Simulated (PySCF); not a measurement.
All values below come from r2SCAN-D4/def2-TZVP run with PySCF. Isolated molecules, 0 K electronic values unless said otherwise. Excitations are Tamm–Dancoff values on a coarser integration grid. The basis has no diffuse functions, so Rydberg states are missing or too high.

Reference species (SMILES): `Cl/C=C\Cl` (neutral, multiplicity 1).

```yaml
S1 oscillator strength: 0.000
brightest of the four lowest singlets (TDA): 6.71 eV
```

Changed species: `ClC(Cl)=C`.

Problem. Predict the effect on the S1 oscillator strength and brightest of the four lowest singlets (TDA).

Solution. the S1 oscillator strength hardly moves; the brightest of the four lowest singlets (TDA) goes up by 0.22 eV, to 6.93 eV.
